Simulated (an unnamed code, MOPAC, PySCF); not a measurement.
Breaking a bond: Mg2, singlet.

Levels: PM7, restricted, heats of formation (MOPAC); FCI = full CI/cc-pVTZ, frozen core in the unnamed code; UKS-r2SCAN = unrestricted r2SCAN/cc-pVTZ (PySCF 2.14.0); NEVPT2 = SC NEVPT2 on CASSCF(4,8)/cc-pVTZ, frozen core (unnamed code).

Energies are in kcal/mol, each relative to the lowest point of its own curve near equilibrium.

| R / Å | PM7 | FCI | UKS-r2SCAN | NEVPT2 |
|---|---|---|---|---|
| 2.72 | 22.7 | 10.5 | 8.7 | 12.1 |
| 2.86 | 14.0 | 6.5 | 4.9 | 8.0 |
| 3.03 | 7.2 | 3.5 | 2.2 | 4.8 |
| 3.30 | 1.9 | 1.1 | 0.3 | 2.1 |
| 3.42 | 0.8 | 0.6 | 0.0 | 1.4 |
| 3.50 | 0.4 | 0.4 | 0.0 | 1.1 |
| 3.60 | 0.1 | 0.2 | 0.0 | 0.8 |
| 3.68 | 0.0 | 0.1 | 0.1 | 0.6 |
| 3.83 | 0.0 | 0.0 | 0.4 | 0.3 |
| 3.97 | 0.2 | 0.0 | 0.7 | 0.2 |
| 4.16 | 0.4 | 0.0 | 1.1 | 0.1 |
| 4.52 | 0.7 | 0.2 | 1.8 | 0.0 |
| 4.82 | 0.9 | 0.4 | 2.3 | 0.0 |
| 5.39 | — | 0.6 | 2.7 | 0.1 |
| 5.95 | — | 0.8 | 2.9 | 0.2 |
| 6.47 | — | 0.8 | 3.0 | 0.3 |
| 7.14 | — | 0.9 | 3.0 | 0.3 |
| 7.90 | — | 0.9 | 3.0 | 0.3 |
| 8.73 | — | 1.0 | 3.0 | 0.3 |
| 9.84 | — | 1.0 | 3.0 | 0.3 |
| 10.77 | — | 1.0 | 3.0 | 0.4 |

At the longest distance, 10.77 Å, UKS-r2SCAN lies highest above its minimum (3.0 kcal/mol) and NEVPT2 lowest (0.4 kcal/mol).

Dashes: no converged value, or the column stops at the first point that the program doubted or that broke a chosen test of continuity, which isn't proof of a fault.
